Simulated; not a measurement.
# GaGeHPb (built on the sites of a database entry of CaGaGeH): a soft mode frozen in, part 2 of 3

Which phase does GaGeHPb (built on the sites of a database entry of CaGaGeH) fall into along its unstable mode, and how much energy does it gain?

DFT PBEsol, scalar-relativistic, plane waves, PAW.

So far, highest frequency on the path or at a solved wavevector (cm⁻¹): step 2 (phonons on a q mesh) 1186. Also lowest frequency on the path (cm⁻¹): step 2 -29.6.

The structure was built from a prototype and need not be the compound's stable phase.

**4. The mode frozen in, largest atomic shift 0.08 Å**

The atoms are moved along the unstable eigenvector, the largest shift by 0.08 Å, with the cell fixed.

input.yaml

```yaml
crystal:
  lattice:
    - [4.1969036158, 0.0, 0.0]
    - [-2.0984518079, 3.6346251485, 0.0]
    - [0.0, 0.0, 4.8065094935]
  atoms:
    - { symbol: Pb, position: [0.3287187777, 0.6712812223, 0.011971304] }
    - { symbol: Ga, position: [0.0058149499, -0.0058149499, 0.5638872226] }
    - { symbol: Ge, position: [0.6740961982, 0.3259038018, 0.419165665] }
    - { symbol: H, position: [0.0110052614, -0.0110052614, 0.9237758083] }
kpoints:
  mp_grid: { grid: [12, 12, 10] }
hamiltonian:
  xc: pbesol
scf:
  occupations: { method: methfessel_paxton, width: 0.2 }
output:
  forces: true
  stress: true
  eigenvalues: true
```

Started as:

```console
$ dft run input.yaml --threads 8 --pin off --max-ram 14336MiB --backend cpu --events-out ev --progress --plain --runs-dir out
```

Numbers of over 12 decimals in the logs are rounded to 6 here.

The log of the run:

```text
[...]
Crystal: 4 atoms, lattice volume = 73.319 Å³
Basis set: ecut = 420 eV, 1415 PW (Γ), exchange–correlation on 60×60×72 points (8 copies of the dense FFT grid, shifted against one another)
Bands: 26, of which v1, the nominal top of the filled ones, is band 21 counted from 1 (20 counted from 0)
Symmetry: 2 space group operations
[...]
k-points: 398 of 1440 (time reversal used)
[...]
k-point 0: bands = [... 17 lower, 4.8037, 8.9227, 9.3891, 9.4370, 10.5585, 10.7148, 10.7324, 14.9759, ... 1 higher]
  k-point 1: bands = [... 17 lower, 5.2565, 8.9924, 9.4006, 9.4418, 10.6071, 10.7525, 10.8045, 14.6967, ... 1 higher]
  k-point 2: bands = [... 17 lower, 6.0847, 9.2010, 9.4312, 9.4577, 10.6646, 10.9361, 11.0175, 14.1100, ... 1 higher]
  k-point 397: bands = [... 17 lower, 2.4103, 3.9831, 8.0922, 8.9012, 9.3353, 10.1354, 15.0028, 16.0595, ... 1 higher]
[key lines of the parts left out:]
SCF converged after 9 iterations
Free energy (F): -19766.573871 eV
Fermi energy:    9.610586 eV
P = ⅓ Tr σ = 0.1067 GPa (1.067 kbar)
```

It took 7.5 s on 8 threads of AMD EPYC 7R13 (Zen 3), shared host; peak memory 0.93 GiB; 56 s of CPU time.

Numbers from this step:

```yaml
pressure: 0.1067 GPa
energy_from_the_undistorted_cell: -0.119 meV/atom
```

The energy, extrapolated to zero smearing, is -0.12 meV/atom against the undistorted cell.

The run ends at a pressure of 0.11 GPa, with forces up to 0.018 eV/Å.

**5. Energy along the mode, all amplitudes (two of the runs are shown above)**

An imaginary frequency means negative curvature, so the energy should fall and then rise again as anharmonic terms take over.

This step gave:

| Quantity | Value |
| --- | --- |
| depth at the lowest point sampled | 0.119 meV/atom |
| largest atomic shift at that point | 0.08 Å |

Table of energy from the parent by largest shift of an atom, one sign:

```
largest shift of an atom, one sign (Å)  energy from the parent (meV/atom)
                                 0.000                                  0
                                 0.040                             -0.042
                                 0.080                             -0.119
                                 0.140                             -0.018
                                 0.220                               1.83
                                 0.320                               12.2
```

Displacement at unit largest shift by atom:

```
atom   x (Å)   y (Å)  z (Å)   size
 Pb1  -0.363   0.210  0.000  0.419
 Ga2   0.458  -0.264  0.000  0.529
 Ge3   0.585  -0.338  0.000  0.676
  H4   0.866  -0.500  0.000  1.000
```

The lowest of the steps tried is at 0.08 Å, 0.119 meV/atom below the parent; the bottom of the well need not coincide with a step.

**6. Relaxation from the frozen mode**

Starting from the lowest point found, all atoms and the cell are let go, so that strain and other modes of the same symmetry can join in.

Edit input.yaml of step 4 so:

```diff
@@ -20 +20,6 @@
   eigenvalues: true
+relax:
+  adjacent_minimum: "off"
+  f_tol: 0.002
+  max_steps: 120
+  cell: { stress_tol: 0.03 }
```

The log of the run:

```text
[...]
Crystal: 4 atoms, lattice volume = 73.319 Å³
Basis set: ecut = 420 eV, 1415 PW (Γ), exchange–correlation on 60×60×72 points (8 copies of the dense FFT grid, shifted against one another)
Bands: 26, of which v1, the nominal top of the filled ones, is band 21 counted from 1 (20 counted from 0)
Symmetry: 2 space group operations
[...]
k-points: 398 of 1440 (time reversal used)
[...]
SCF iter   1: F=—  HF=-19766.578936 eV  |F-HF|=—  |Δ(HF+E_count)|=         —  Δρ=3.21e-3  dr2=8.61e-3  ethr=1.77e-3  ⟨swp⟩=5.9  Hψ=44075  notcnv=0
[...]
SCF iter   9: F=-19766.573871 eV  HF=-19766.573871 eV  |F-HF|=3.54e-9  |Δ(HF+E_count)|=   2.40e-8  S|Δr|=    0.00e0  Δρ=2.12e-6  dr2=8.46e-9  ethr=2.38e-10  ⟨swp⟩=6.1  Hψ=37429  notcnv=0
SCF 1 converged in 9 iterations: F = -19766.573871 eV  dr2 = 8.46e-9
[...]
relax step   1: F+E_penalty+E_count = -19766.57387058 eV  Δ(F+E_penalty+E_count) = +0.000e0 eV  max|allowed force component| = 1.309e-2 eV/Å  Δτ_max = 0.0000 Å  P = +0.107 GPa  Ω = 73.319 Å³  (9 SCF iters, dr2 threshold 1.00e-7 eV, accepted)
Crystal: 4 atoms, lattice volume = 73.616 Å³
Basis set: ecut = 420 eV, 1429 PW (Γ), exchange–correlation on 60×60×72 points (8 copies of the dense FFT grid, shifted against one another)
[...]
SCF iter   6: F=-19766.575302 eV  HF=-19766.575302 eV  |F-HF|=6.53e-8  |Δ(HF+E_count)|=   2.36e-7  S|Δr|=    0.00e0  Δρ=1.09e-5  dr2=1.10e-7  ethr=9.52e-10  ⟨swp⟩=4.7  Hψ=37840  notcnv=0
SCF 2 converged in 6 iterations: F = -19766.575302 eV  dr2 = 1.10e-7
relax step   2: F+E_penalty+E_count = -19766.57530176 eV  Δ(F+E_penalty+E_count) = -1.431e-3 eV  max|allowed force component| = 3.728e-2 eV/Å  Δτ_max = 0.0240 Å  P = -0.070 GPa  Ω = 73.616 Å³  energy of the carried Pulay correction = -9.307e-5 eV  (6 SCF iters, dr2 threshold 4.00e-7 eV, accepted)
Crystal: 4 atoms, lattice volume = 73.497 Å³
Basis set: ecut = 420 eV, 1433 PW (Γ), exchange–correlation on 60×60×72 points (8 copies of the dense FFT grid, shifted against one another)
[...]
SCF iter   6: F=-19766.576184 eV  HF=-19766.576184 eV  |F-HF|=2.50e-8  |Δ(HF+E_count)|=   1.53e-7  S|Δr|=    0.00e0  Δρ=7.17e-6  dr2=6.12e-8  ethr=3.53e-10  ⟨swp⟩=5.7  Hψ=44584  notcnv=0
SCF 3 converged in 6 iterations: F = -19766.576184 eV  dr2 = 6.12e-8
relax step   3: F+E_penalty+E_count = -19766.57618356 eV  Δ(F+E_penalty+E_count) = -8.818e-4 eV  max|allowed force component| = 4.059e-2 eV/Å  Δτ_max = 0.0236 Å  P = +0.081 GPa  Ω = 73.497 Å³  energy of the carried Pulay correction = -5.571e-5 eV  (6 SCF iters, dr2 threshold 1.48e-7 eV, accepted)
[...]
relax step   4: F+E_penalty+E_count = -19766.57810458 eV  Δ(F+E_penalty+E_count) = -1.921e-3 eV  max|allowed force component| = 1.007e-1 eV/Å  Δτ_max = 0.0951 Å  P = +0.483 GPa  Ω = 73.564 Å³  energy of the carried Pulay correction = -7.657e-5 eV  (8 SCF iters, dr2 threshold 1.12e-7 eV, accepted)
[...]
relax step   5: F+E_penalty+E_count = -19766.58019542 eV  Δ(F+E_penalty+E_count) = -2.091e-3 eV  max|allowed force component| = 6.428e-2 eV/Å  Δτ_max = 0.0140 Å  P = +0.128 GPa  Ω = 73.964 Å³  energy of the carried Pulay correction = -2.016e-4 eV  (5 SCF iters, dr2 threshold 4.00e-7 eV, accepted)
[...]
relax step   6: F+E_penalty+E_count = -19766.58083730 eV  Δ(F+E_penalty+E_count) = -6.419e-4 eV  max|allowed force component| = 7.028e-2 eV/Å  Δτ_max = 0.0324 Å  P = +0.064 GPa  Ω = 74.268 Å³  energy of the carried Pulay correction = -2.959e-4 eV  (5 SCF iters, dr2 threshold 2.58e-7 eV, accepted)
[...]
relax step   7: F+E_penalty+E_count = -19766.58138594 eV  Δ(F+E_penalty+E_count) = -5.486e-4 eV  max|allowed force component| = 1.602e-2 eV/Å  Δτ_max = 0.0098 Å  P = -0.002 GPa  Ω = 74.455 Å³  energy of the carried Pulay correction = -3.537e-4 eV  (4 SCF iters, dr2 threshold 3.09e-7 eV, accepted)
[...]
relax step   8: F+E_penalty+E_count = -19766.58149205 eV  Δ(F+E_penalty+E_count) = -1.061e-4 eV  max|allowed force component| = 9.261e-4 eV/Å  Δτ_max = 0.0069 Å  P = +0.003 GPa  Ω = 74.378 Å³  energy of the carried Pulay correction = -3.299e-4 eV  (6 SCF iters, dr2 threshold 1.60e-8 eV, accepted)
[...]
SCF iter   7: F=-19766.581869 eV  HF=-19766.581869 eV  |F-HF|=3.64e-12  |Δ(HF+E_count)|=  7.28e-12  S|Δr|=    0.00e0  Δρ=1.10e-7  dr2=1.16e-11  ethr=1.00e-12  ⟨swp⟩=4.2  Hψ=51768  notcnv=0
SCF 9 converged in 7 iterations: F = -19766.581869 eV  dr2 = 1.16e-11
relax step   9: F+E_penalty+E_count = -19766.58186893 eV  Δ(F+E_penalty+E_count) = -3.769e-4 eV  max|allowed force component| = 9.332e-4 eV/Å  Δτ_max = 0.0000 Å  P = +0.006 GPa  Ω = 74.378 Å³  stress off target by 2.56e-2 GPa  SCF on the basis re-selected at this cell (its energy is not comparable with the rows above)  (7 SCF iters)
basis re-selected at this cell: Δ(F+E_penalty+E_count) = -3.769e-4 eV, ΔP = +0.003 GPa vs the last step (what re-selecting the basis moved, of the pressure what is left beyond the Pulay correction that the steps carried, after the strain that the cell walked since its last selection, with what the two solves' SCF thresholds leave and, on support functions, any second-order correction that the steps lacked; it is no m [...]
SCF converged after 7 iterations
[...]
Free energy (F): -19766.581869 eV
[...]
Internal energy: -19766.582838 eV  (E = F + TS)
E sigma→0 (E₀):  -19766.582111 eV
Entropy (-TS):   0.000969 eV (0.242 meV/atom)
Fermi energy:    9.447223 eV
[...]
--- Forces (eV/Å), atoms counted from 1 ---
  atom   1  Pb    -0.00012087     0.00006978    -0.00015565
  atom   2  Ga     0.00012652    -0.00007305     0.00093306
  atom   3  Ge    -0.00043143     0.00024909    -0.00042420
  atom   4  H      0.00042553    -0.00024568    -0.00035395
  max |Σ_I F_I| component: 7.43e-7 eV/Å
--- Stress (GPa, compression-positive) ---
        0.014295       0.001162      -0.018427
        0.001162       0.015637       0.010639
       -0.018427       0.010639      -0.012353
  P = ⅓ Tr σ = 0.0059 GPa (0.059 kbar)
--- Band table (eV; the first three rows and the last of 398) ---
  k-point 0: bands = [... 17 lower, 4.6907, 8.5302, 8.9555, 9.0808, 10.1558, 10.7665, 10.8999, 14.7905, ... 1 higher]
  k-point 1: bands = [... 17 lower, 5.1275, 8.6012, 8.9867, 9.1087, 10.1707, 10.8035, 10.9536, 14.4814, ... 1 higher]
  k-point 2: bands = [... 17 lower, 5.9268, 8.8007, 9.0875, 9.1833, 10.2074, 10.9115, 11.1151, 13.8979, ... 1 higher]
  k-point 397: bands = [... 17 lower, 2.2381, 3.7315, 8.0571, 9.1141, 9.3750, 10.1814, 14.6849, 15.8150, ... 1 higher]
--- Relaxed structure (8 steps of the walk, 8 accepted, 1 SCFs on fresh bases) ---
  F+E_penalty+E_count = -19766.58186893 eV   max|allowed force component| = 9.332e-4 eV/Å   (the final SCF, on the basis selected at the relaxed cell)
  cell:  # Å, volume = 74.3779 Å³
    - [4.260333, -0.059473, 0.013182]
    - [-2.181672, 3.659820, -0.013182]
    - [0.015096, -0.00871588, 4.810334]
  atoms:
    - { symbol: Pb, position: [0.307288, 0.692712, 0.00810475] }
    - { symbol: Ga, position: [0.010234, -0.010234, 0.560941] }
    - { symbol: Ge, position: [0.685417, 0.314583, 0.426702] }
    - { symbol: H, position: [0.016696, -0.016696, 0.923052] }
```

It took 67 s on 8 threads; peak memory 1.1 GiB.

The steps of the relaxation:

```
step  energy less that of the first step (eV)  largest force component (eV/Å)  pressure (GPa)  volume (Å³)
   1                                   0.0000                          0.0131            0.11        73.32
   2                                  -0.0014                          0.0373           -0.07        73.62
   3                                  -0.0023                          0.0406            0.08        73.50
   4                                  -0.0042                          0.1007            0.48        73.56
   5                                  -0.0063                          0.0643            0.13        73.96
   6                                  -0.0070                          0.0703            0.06        74.27
   7                                  -0.0075                          0.0160            0.00        74.45
   8                                  -0.0076                          0.0009            0.00        74.38
  9*                                  -0.0080                          0.0009            0.01        74.38
```

Relaxation steps marked * repeat the geometry before them on a plane-wave basis chosen anew for their cell, so energy and pressure can jump there.

The run keeps the 2 symmetry operations that it works with, so distortions that break them were not tested.

```
     cell as run  before   after  change
           a (Å)   4.197   4.261  +1.5 %
           b (Å)   4.197   4.261  +1.5 %
           c (Å)   4.807   4.810  +0.1 %
           α (°)   90.00   90.36  +0.4 %
           β (°)   90.00   89.64  -0.4 %
           γ (°)  120.00  121.60  +1.3 %
volume (Å³/atom)   18.33   18.59  +1.4 %
```

The atoms that moved most (Å, as changes of fractional coordinates times the final cell):

```
atom      dx      dy      dz  length
 Pb1  -0.138   0.080  -0.019   0.161
 Ge3   0.073  -0.042   0.037   0.092
  H4   0.037  -0.021  -0.003   0.042
 Ga2   0.028  -0.016  -0.014   0.036
```

Numbers from this step:

```yaml
pressure: 0.005860 GPa
volume_per_atom: 18.59 Å³
```

The distorted start has space group Cm; the relaxation ends in Cm.

**7. The new phase in its own primitive cell**

The relaxed structure is symmetrised, reduced to its primitive cell and relaxed tightly, as its phonons need.

input.yaml, the sections that differ from step 6:

```yaml
crystal:
  lattice:
    - [3.7193167388, -2.078661659, 0.0]
    - [3.7193167388, 2.078661659, 0.0]
    - [-0.0344800439, 0.0, 4.810241978]
  atoms:
    - { symbol: Pb, position: [0.6927119429, 0.6927119429, 0.0081047543] }
    - { symbol: Ga, position: [0.9897661497, 0.9897661497, 0.560940888] }
    - { symbol: Ge, position: [0.3145830448, 0.3145830448, 0.4267021769] }
    - { symbol: H, position: [0.9833036755, 0.9833036755, 0.9230521808] }
relax:
  adjacent_minimum: "off"
  f_tol: 0.001
  max_steps: 60
  cell: { stress_tol: 0.01 }
# kpoints, hamiltonian, scf, output: as in step 6
```

The log of the run:

```text
[...]
Crystal: 4 atoms, lattice volume = 74.378 Å³
Basis set: ecut = 420 eV, 1463 PW (Γ), exchange–correlation on 60×60×72 points (8 copies of the dense FFT grid, shifted against one another)
Bands: 26, of which v1, the nominal top of the filled ones, is band 21 counted from 1 (20 counted from 0)
Symmetry: 2 space group operations
[...]
k-points: 398 of 1440 (time reversal used)
[...]
cell:  # Å, volume = 74.3737 Å³
    - [3.719797, -2.078967, 0.00131633]
    - [3.719797, 2.078967, 0.00131633]
    - [-0.032782, -1.562438483550985e-19, 4.808633]
  atoms:
    - { symbol: Pb, position: [0.692656, 0.692656, 0.00805708] }
    - { symbol: Ga, position: [0.989790, 0.989790, 0.560934] }
    - { symbol: Ge, position: [0.314667, 0.314667, 0.426676] }
    - { symbol: H, position: [0.983252, 0.983252, 0.923133] }
[key lines of the parts left out:]
SCF converged after 6 iterations
Free energy (F): -19766.581873 eV
Fermi energy:    9.447836 eV
P = ⅓ Tr σ = -0.0000 GPa (-0.000 kbar)
```

Elapsed: 31 s, on 8 threads; peak memory 1.1 GiB.

Little changed from the start: no atom moved by 0.005 Å and no cell edge by 0.1 %.

Numbers from this step:

```
pressure : -3.39e-5 GPa
```

The largest force component left is 0.89 meV/Å and the pressure is 0.000 GPa, within the tolerances set. The cell now holds 18.59 Å³/atom.

(Continued in part 3 of 3.)

[Logs are printed without paths, hosts, clocks, repeated set-up lines and the standing remarks that a program may print on its own settings, such as how far it seeks lower states.]

[Hosts, paths, dates, database ids (printed as entryN), source tags and the programs' standing remarks are cut or masked in the printed files.]
